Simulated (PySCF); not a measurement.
A structure optimised at PBE-D3(BJ)/def2-SVP, used in a PySCF frequency run:

```xyz
13

N      1.7420    -1.7985    -0.1868
Si     0.1825    -1.1151    -0.5216
N     -0.8644    -0.9794     0.8830
C     -1.3097     0.4035     1.1256
Si    -0.4196     1.1644    -0.4009
F      0.7342     2.2749     0.0104
H      2.2246    -2.3536    -0.8962
H      2.3992    -1.3412     0.4487
H     -0.3012    -1.9595    -1.6777
H     -1.1985    -1.7156     1.5129
H     -0.9535     0.8281     2.0940
H     -2.4172     0.5328     1.0913
H     -1.3266     1.8687    -1.3787
```
Charge 0, spin multiplicity 1.

Q: Write its SMILES and formula.

A: N[Si@H]1NC[Si@H]1F, CH7FN2Si2

Q: What are its rotational constants (standard atomic weights)?

A: 3.2974, 1.7142, 1.3342 GHz
